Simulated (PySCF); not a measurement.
Gas-phase reaction: 3 InCl + O = In₂O + InCl₃

Energies from PySCF (xtb for GFN2), thermal terms from the rigid-rotor harmonic-oscillator model, ideal gas at 1 bar. † marks an energy on the PBE0/def2-TZVP geometry and frequencies; other levels use their own. MP2 and CCSD(T) freeze the core. Open shells (unrestricted): O (multiplicity 3); the rest are closed-shell singlets. GFN2 has no spin-polarisation term. Spin-orbit splitting is ignored; it lowers the true energy and changes the entropy of O. In: scalar-relativistic def2 core potential, no spin-orbit coupling. MP2 isn't extrapolated to the basis-set limit. CCSD(T) isn't extrapolated to the basis-set limit.

MP2/def2-TZVPP† gives ΔH°(298 K) = -463 kJ.

What do CCSD(T)/def2-SVP†, PBE0/def2-SVP†, GFN2-xTB give?

CCSD(T)/def2-SVP†: -404 kJ; PBE0/def2-SVP†: -389 kJ; GFN2-xTB: -705 kJ. For scale, ΔH°(298 K) is -463 kJ at this level, -427 kJ at ωB97M-V/def2-TZVP†, and runs from -705 to -173 kJ over the 18 levels computed.
